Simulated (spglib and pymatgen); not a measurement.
Space group Cmcm (No. 63); a = 4.088 Å, b = 16.346 Å, c = 4.010 Å, α = 90.00°, β = 90.00°, γ = 90.00°

| atom | site | symmetry | x | y | z |
|---|---|---|---|---|---|
| Sm | 4c | m2m | 0.0000 | 0.3936 | 0.2500 |
| Si | 4c | m2m | 0.0000 | 0.0408 | 0.2500 |
| Si | 4c | m2m | 0.0000 | 0.2502 | 0.7500 |
| Ni | 4c | m2m | 0.0000 | 0.1803 | 0.2500 |

### Question
Which reflections appear in the electron diffraction pattern down [210]?

### Answer
one of each Friedel pair, out to 1.00 1/Å (kinematic intensities, thin crystal, no double diffraction; above 0.5 % of the strongest):

```tsv
hkl	g (1/Å)	d (Å)	I (%)
002	0.499	2.005	100
2 -4 0	0.547	1.828	3.8
2 -4 1	0.601	1.663	6.8
2 -4 -1	0.601	1.663	6.8
2 -4 2	0.740	1.351	2.7
2 -4 -2	0.740	1.351	2.7
2 -4 3	0.927	1.079	3.0
2 -4 -3	0.927	1.079	3.0
004	0.997	1.003	20
```

The structure is the DFT-relaxed one (GGA, GGA+U or r2SCAN) of Materials Project entry mp-1025420. Analysis: spglib and pymatgen, 0.01 Å.
